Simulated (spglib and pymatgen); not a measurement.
DyNiGe in Pnma

```cif
data_Dy4Ge4Ni4
_chemical_formula_sum 'Dy4 Ni4 Ge4'
_space_group_name_H-M_alt 'Pnma'
_space_group_IT_number 62
_space_group_name_Hall '-P 2ac 2n'
_cell_length_a 6.89762
_cell_length_b 4.20233
_cell_length_c 7.22149
_cell_angle_alpha 90.000
_cell_angle_beta 90.000
_cell_angle_gamma 90.000
loop_
_atom_site_label
_atom_site_type_symbol
_atom_site_symmetry_multiplicity
_atom_site_Wyckoff_symbol
_atom_site_fract_x
_atom_site_fract_y
_atom_site_fract_z
_atom_site_occupancy
Dy1 Dy 4 c 0.00852 0.75000 0.29256 1
Ni1 Ni 4 c 0.19151 0.25000 0.08141 1
Ge1 Ge 4 c 0.30202 0.25000 0.41168 1
```

Problem. Decompose the zone-centre vibrations into irreducible representations and say which are IR or Raman active.

Solution. Point group mmm, 12 atoms in the primitive cell, 36 modes. Γ = 6Ag + 3B1g + 6B2g + 3B3g + 3Au + 6B1u + 3B2u + 6B3u. Acoustic: B1u + B2u + B3u. IR active: 5B1u + 2B2u + 5B3u. Raman active: 6Ag + 3B1g + 6B2g + 3B3g. Silent: 3Au. (Labels as in phonopy's character tables, standard setting.)

Problem. Which tensor components does the point group allow?

Solution. 
* **Point group**: mmm
* **Centre of inversion**: yes
* **Chiral (Sohncke) group**: no
* **Spontaneous polarisation**: forbidden
* **Dielectric tensor**: 3 independent; non-zero ε11, ε22, ε33
* **Piezoelectric tensor**: all zero
* **Elastic tensor**: 9 independent; non-zero C11, C12, C13, C22, C23, C33, C44, C55, C66

(Cartesian frame: a along x, b in the xy plane; Voigt indices.)

Structure: Materials Project mp-1102455, relaxed with DFT. By spglib and pymatgen, symprec 0.01 Å.
